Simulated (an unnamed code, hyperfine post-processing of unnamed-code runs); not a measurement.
# From spin density to shift: 7Li in LiMnP2HO7

A spin-polarised calculation (DFT, r2SCAN, plane-wave PAW, default files (PAW set soft_2), collinear spin, scalar-relativistic; the unnamed code) with all Mn moments parallel (S = 2.5 each) puts a spin density ρ↑ − ρ↓ of 0.001005 e/Å³, counted along the moments, at one Li nucleus (2 Mn through links of 95° (1), 104° (1) and 129° (1)). Take g = 2, spin-only moments and Θ = 0 K (a pure Curie law); γ/2π of 7Li is 16.5483 MHz/T.

**Task.** Find the contact field, the hyperfine constant and the contact shift at 340 K and 380 K, supposing that the crystal is a paramagnet with these local moments at both.

1. A spin density ρ_s carries a moment density μB ρ_s, and the contact field is B_c = (2μ₀/3) μB ρ_s. For 1 e/Å³ that is 7.769 T, so B_c = 0.007808 T.

2. With H = A S·I summed over the ions, A = γB_c/(2πS) = 16.5483 × 0.007808 / 2.5 = 0.0517 MHz.

3. In a field B0 the paramagnet reaches only a fraction of saturation, M/M_sat = g μB (S + 1) B0 / [3 k_B (T − Θ)]. At 340 K this is 4.6098e-03 per tesla, or 3.25 % at 7.05 T.

4. The shift is that fraction of B_c over B0, so B0 drops out: δ = 0.007808 × 4.6098e-03 × 10⁶ = 36 ppm at 340 K.

5. At 380 K it scales by (340 − Θ)/(380 − Θ) = 0.895, to 32 ppm.

6. The sign says that the spin at the nucleus is parallel to the Mn moments, as where half-filled orbitals delocalise onto the site. Over this level and the 2 others of the session's ladder with the same moment and an open gap (any hybrids aside), the field runs from 0.00669 to 0.00899 T. Orbital and pseudocontact parts are not included.

Wall times in the study that this comes from, which may hold more runs than are used here (unnamed code, LiMnP2HO7, 24 atoms, k-mesh 4×4×3), all on 4 threads of Intel Xeon 6975P-C (Granite Rapids), shared host:

| run | level | charge | cutoff | runs | wall time |
| --- | --- | --- | --- | --- | --- |
| relaxation of atoms and fields at the nuclei | r2SCAN, spin-polarised | 0 | 500 eV | 1 | 5.4 min |
| SCF and fields at the nuclei | r2SCAN, spin-polarised | 0 | 500 eV | 2 | 55 to 71 s each |
| SCF and fields at the nuclei | r2SCAN+U, spin-polarised | 0 | 500 eV | 1 | 62 s |
| SCF and fields at the nuclei | PBEsol+U, spin-polarised | 0 | 420 eV | 1 | 27 s |
| SCF and fields at the nuclei (altered settings) | r2SCAN+U, spin-polarised | +1 | 500 eV | 1 | 65 s |

[Hosts, paths, dates, database ids (printed as entryN), source tags and the programs' standing remarks are cut or masked in the printed files.]
